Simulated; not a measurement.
DFT, PBE, plane waves, the program's default PAW files: Cs2PdCl4, supercell, atoms displaced (from the phase in space group 123, mp-1078085) (Cl4PdCs2), 7 atoms. Basis and mesh were picked for this test and aren't claimed converged.

```yaml
cell: 7.51, 7.51, 4.67 Å; 90, 90, 90°
distance_to_the_nearest_atom: 2.24 to 3.48 Å
task: single point
k mesh: 4×4×4
hamiltonian.xc: pbe
kind_of_files: paw
scf.occupations.method: fermi_dirac
scf.occupations.width: 0.05 eV
output.forces: true
binding of workers (--pin): off
k-point pools (--kpoint-pools): 1
memory maximum (--max-ram): 8GiB
accuracy: medium (default)
basis.precision: auto (default)
basis.xc_grid: 2 (default)
scf.mixing.algorithm: auto (default)
scf.mixing.preconditioner: auto (default)
scf.convergence.dr2_threshold: 2.63532e-07 (default)
scf.lower_state_search: light (default)
k-points after symmetry: 36
bands_at_the_start: 39
electrons: 64
plane waves at Γ: 5151
cutoff (eV): 420
FFT grid: 54×54×32
symmetry_operations: 1
```

One run each.

All on 4 threads. Base settings, kept where nothing else is said: scf.eigensolver.kind = auto (default), scf.eigensolver.mixed_precision = false (default), scf.eigensolver.cushion = auto (default), scf.eigensolver.full_accuracy = false (default), scf.algorithm = auto (default) (scf.eigensolver.max_subspace_factor, scf.eigensolver.real_solve not set). The settings tried:
- the base settings
- scf.eigensolver.kind = davidson
- scf.eigensolver.kind = davidson, scf.eigensolver.mixed_precision = true
- scf.eigensolver.kind = davidson, scf.eigensolver.cushion = true
- scf.eigensolver.kind = davidson, scf.eigensolver.max_subspace_factor = 2
- scf.eigensolver.kind = davidson, scf.eigensolver.max_subspace_factor = 6
- scf.eigensolver.full_accuracy = true
- scf.algorithm = density_mixing
- scf.algorithm = direct_min
- scf.eigensolver.mixed_precision = true
- scf.eigensolver.real_solve = false

Name the extremes by applications of H to a band: fewest, most, and any that don't converge.

Fewest applications of H to a band, with those close behind: scf.eigensolver.real_solve = false (23314); the base settings (23400); scf.algorithm = density_mixing (23400). Most among those that reach the base run's result: scf.algorithm = direct_min (69028). All converged.

```
setting                                                                   applications of H to a band  SCF iterations (all cycles of the run, searches included)        end
------------------------------------------------------------------------  ---------------------------  ---------------------------------------------------------  ---------
scf.eigensolver.real_solve = false                                                              23314                                                          7  converged
the base settings                                                                               23400                                                          7  converged
scf.algorithm = density_mixing                                                                  23400                                                          7  converged
scf.eigensolver.kind = davidson, scf.eigensolver.max_subspace_factor = 6                        35866                                                          8  converged
scf.eigensolver.kind = davidson                                                                 36460                                                          8  converged
scf.eigensolver.kind = davidson, scf.eigensolver.mixed_precision = true                         36765                                                          8  converged
scf.eigensolver.mixed_precision = true                                                          36765                                                          8  converged
scf.eigensolver.kind = davidson, scf.eigensolver.cushion = true                                 38836                                                          8  converged
scf.eigensolver.kind = davidson, scf.eigensolver.max_subspace_factor = 2                        41199                                                          8  converged
scf.eigensolver.full_accuracy = true                                                            51351                                                          7  converged
scf.algorithm = direct_min                                                                      69028                                                          6  converged
```

An iteration's cost differs between solvers, so these counts don't give the time.

Keys are those of the program.
